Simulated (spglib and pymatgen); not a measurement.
# LuBiTe3 in R3m

```cif
data_Bi3Lu3Te9
_chemical_formula_sum 'Lu3 Bi3 Te9'
_space_group_name_H-M_alt 'R3m :H'
_space_group_IT_number 160
_space_group_name_Hall 'R 3 -2"'
_cell_length_a 4.36915
_cell_length_b 4.36915
_cell_length_c 31.82050
_cell_angle_alpha 90.000
_cell_angle_beta 90.000
_cell_angle_gamma 120.000
loop_
_atom_site_label
_atom_site_type_symbol
_atom_site_symmetry_multiplicity
_atom_site_Wyckoff_symbol
_atom_site_fract_x
_atom_site_fract_y
_atom_site_fract_z
_atom_site_occupancy
Lu1 Lu 3 a 0.00000 0.00000 0.60237 1
Bi1 Bi 3 a 0.00000 0.00000 0.39780 1
Te1 Te 3 a 0.00000 0.00000 0.99510 1
Te2 Te 3 a 0.00000 0.00000 0.78499 1
Te3 Te 3 a 0.00000 0.00000 0.21972 1
```

### Question
Decompose the zone-centre vibrations into irreducible representations and say which are IR or Raman active.

### Answer
Point group 3m, 5 atoms in the primitive cell, 15 modes. Γ = 5A1 + 5E. Acoustic: A1 + E. IR active: 4A1 + 4E. Raman active: 4A1 + 4E. Silent: none. (Labels as in phonopy's character tables, standard setting.)

Coordinates from mp-1222293 of the Materials Project (computed, not measured). By spglib and pymatgen, symprec 0.01 Å.
